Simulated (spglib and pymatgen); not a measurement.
Simulated powder pattern, Co Kα, λ = 1.79026 Å (kinematic, ideal powder, no thermal factors, no anomalous dispersion; the 14 strongest lines at most, above 1 %, up to 2θ = 90°):

| 2θ (°) | I/Imax (%) |
|---|---|
| 21.36 | 27 |
| 22.32 | 81 |
| 35.48 | 52 |
| 37.44 | 100 |
| 38.03 | 24 |
| 45.54 | 26 |
| 49.43 | 34 |
| 50.83 | 31 |
| 52.54 | 30 |
| 62.41 | 23 |
| 67.55 | 15 |
| 69.09 | 24 |
| 75.10 | 14 |
| 87.07 | 17 |

Pick the candidate that matches the pattern.
A) Sr2YIrO6, P2₁/c (No. 14), a = 5.8249 Å, b = 5.8799 Å, c = 10.0839 Å, α = γ = 90.00°, β = 124.90°
B) Sr4Co(IrO4)3, P-1 (No. 2), a = 5.6018 Å, b = 5.6627 Å, c = 7.9526 Å, α = 90.31°, β = 90.04°, γ = 90.14°
C) Sr3MgIrO6, R-3c, hexagonal axes (No. 167), a = b = 9.6605 Å, c = 11.1009 Å, α = β = 90.00°, γ = 120.00°
D) Sr2CeIrO6, P2₁/c (No. 14), a = 5.8429 Å, b = 5.8845 Å, c = 10.0710 Å, α = γ = 90.00°, β = 124.99°

C, Sr3MgIrO6, R-3c, hexagonal axes (No. 167), a = b = 9.6605 Å, c = 11.1009 Å, α = β = 90.00°, γ = 120.00°

Other candidates: Sr2CeIrO6, DFT-relaxed, Materials Project mp-6603; Sr2YIrO6, DFT-relaxed, Materials Project mp-15887; Sr4Co(IrO4)3, DFT-relaxed, Materials Project mp-1218568.

The structure is the DFT-relaxed one (GGA, GGA+U or r2SCAN) of Materials Project entry mp-9454. Analysis: spglib and pymatgen, 0.01 Å.
